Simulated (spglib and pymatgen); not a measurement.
```
CELL_PARAMETERS angstrom
      3.17337    -5.56377     0.00000
      3.17337     5.56377     0.00000
      0.00000     0.00000     6.74664
ATOMIC_POSITIONS crystal
  K  0.75000 0.25000 0.65800
  K  0.25000 0.75000 0.34200
  K  0.75000 0.75000 0.00000
  K  0.25000 0.25000 0.00000
  Na 0.25000 0.25000 0.50000
  Na 0.75000 0.75000 0.50000
  Fe 0.75000 0.25000 0.16580
  Fe 0.25000 0.75000 0.83420
  O  0.00000 0.50000 0.00000
  O  0.50000 0.00000 0.00000
  O  0.10680 0.89320 0.68560
  O  0.89320 0.10680 0.31440
  O  0.39320 0.60680 0.68560
  O  0.60680 0.39320 0.31440
```

Task: Compute the reciprocal basis b1, b2, b3 (a_i·b_j = 2π δ_ij).

Result: rows in 1/Å:
```
 0.9900  -0.5647   0.0000
 0.9900   0.5647   0.0000
 0.0000   0.0000   0.9313
```

Zone volume 1.041 Å⁻³.

Task: Reduce the Γ-centred 8×8×8 Monkhorst–Pack mesh by symmetry and time reversal: how many points are left?

Result: 105 of 512.

Structure: Materials Project mp-560924, relaxed with DFT. (spglib and pymatgen; tolerance 0.01 Å.)
